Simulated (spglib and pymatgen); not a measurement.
Space group C2/m (No. 12); a = 19.1735 Å, b = 3.7741 Å, c = 12.0941 Å, α = 90.00°, β = 106.70°, γ = 90.00°

```json
[
 {"atom": "Ti", "site": "4i", "symmetry": "m", "x": "0.2458", "y": "0.0000", "z": "0.1674"},
 {"atom": "Ti", "site": "4i", "symmetry": "m", "x": "0.1646", "y": "0.0000", "z": "0.6234"},
 {"atom": "Ti", "site": "4i", "symmetry": "m", "x": "0.1280", "y": "0.0000", "z": "0.8624"},
 {"atom": "Ti", "site": "4i", "symmetry": "m", "x": "0.2039", "y": "0.0000", "z": "0.3970"},
 {"atom": "Tl", "site": "4i", "symmetry": "m", "x": "0.0826", "y": "0.5000", "z": "0.0868"},
 {"atom": "Tl", "site": "4i", "symmetry": "m", "x": "0.0127", "y": "0.5000", "z": "0.3217"},
 {"atom": "O", "site": "4i", "symmetry": "m", "x": "0.2678", "y": "0.5000", "z": "0.2009"},
 {"atom": "O", "site": "4i", "symmetry": "m", "x": "0.3056", "y": "0.0000", "z": "0.3582"},
 {"atom": "O", "site": "4i", "symmetry": "m", "x": "0.3451", "y": "0.0000", "z": "0.1443"},
 {"atom": "O", "site": "4i", "symmetry": "m", "x": "0.2685", "y": "0.0000", "z": "0.5777"},
 {"atom": "O", "site": "4i", "symmetry": "m", "x": "0.0892", "y": "0.0000", "z": "0.6824"},
 {"atom": "O", "site": "4i", "symmetry": "m", "x": "0.0408", "y": "0.0000", "z": "0.8774"},
 {"atom": "O", "site": "4i", "symmetry": "m", "x": "0.1270", "y": "0.0000", "z": "0.4623"},
 {"atom": "O", "site": "4i", "symmetry": "m", "x": "0.1654", "y": "0.0000", "z": "0.2422"},
 {"atom": "O", "site": "4i", "symmetry": "m", "x": "0.1849", "y": "0.0000", "z": "0.0266"}
]
```

Q: Which reflections appear in the electron diffraction pattern down [101]?

A: one of each Friedel pair, out to 0.67 1/Å (kinematic intensities, thin crystal, no double diffraction; above 0.5 % of the strongest):

| hkl | g (1/Å) | d (Å) | I (%) |
|---|---|---|---|
| 1 1 -1 | 0.279 | 3.582 | 1.4 |
| 1 -1 -1 | 0.279 | 3.582 | 1.4 |
| 4 0 -4 | 0.351 | 2.846 | 8.9 |
| 3 1 -3 | 0.374 | 2.676 | 35 |
| 3 -1 -3 | 0.374 | 2.676 | 35 |
| 6 0 -6 | 0.527 | 1.897 | 4.4 |
| 020 | 0.530 | 1.887 | 100 |
| 4 2 -4 | 0.636 | 1.573 | 3.1 |
| 4 -2 -4 | 0.636 | 1.573 | 3.1 |
| 7 1 -7 | 0.670 | 1.494 | 6.2 |
| 7 -1 -7 | 0.670 | 1.494 | 6.2 |

Coordinates from mp-540598 of the Materials Project (computed, not measured). Analysis: spglib and pymatgen, 0.01 Å.
